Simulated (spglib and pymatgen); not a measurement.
## Na₃BiO₃ structure problem

Space group I-43m (No. 217); a = b = c = 9.5927 Å, α = β = γ = 90.00°

| atom | site | symmetry | x | y | z |
|---|---|---|---|---|---|
| Na | 24g | ..m | 0.1232 | 0.1232 | 0.5980 |
| Bi | 8c | .3m | 0.1418 | 0.1418 | 0.1418 |
| O | 24g | ..m | 0.1282 | 0.1282 | 0.3574 |

Primitive lattice vectors (Å):
```
-4.7963   4.7963   4.7963
 4.7963  -4.7963   4.7963
 4.7963   4.7963  -4.7963
```

Compute the reciprocal basis b1, b2, b3 (a_i·b_j = 2π δ_ij).

rows in 1/Å:
```
0.0000  0.6550  0.6550
0.6550  0.0000  0.6550
0.6550  0.6550  0.0000
```

Zone volume 0.5620 Å⁻³.

How many irreducible k-points remain of a Γ-centred 5×5×5 mesh, with time reversal?

10 of 125.

Coordinates from mp-27914 of the Materials Project (computed, not measured). Analysis: spglib and pymatgen, 0.01 Å.
